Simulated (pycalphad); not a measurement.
CALPHAD calculation (pycalphad, COST 507 light-alloy database (1999)), 1 atm. These are 1990s assessments: newer ones move some temperatures and phases. Amounts are mole fractions of atoms.

**Question.** Give the equilibrium state of Zn-3.31Cu (at.%) at 377 °C.

**Answer.** 
```
T = 650.00 K, P = 101325 Pa, N = 1 mol of atoms
G = -32439 J/mol, H = 8811 J/mol, S = 63.46 J/(mol K)  (SER reference)
chemical potentials (J/mol): Zn -31227, Cu -67823
phase             fraction      x(Zn)      x(Cu)
HCP_ZN              0.8487     0.9839     0.0161
HCP_A3              0.1513     0.8714     0.1286
```

**Question.** Give the equilibrium state of Zn-3.31Cu (at.%) at 452 °C.

**Answer.** liquid, fraction 0.934, with 2.6 Cu at.%; hcp, fraction 0.066, with 13.8 Cu at.%.

HCP_A3 is hcp; HCP_ZN is hcp (Zn). In Cu-Zn the hcp model also describes the ε phase near CuZn₄.
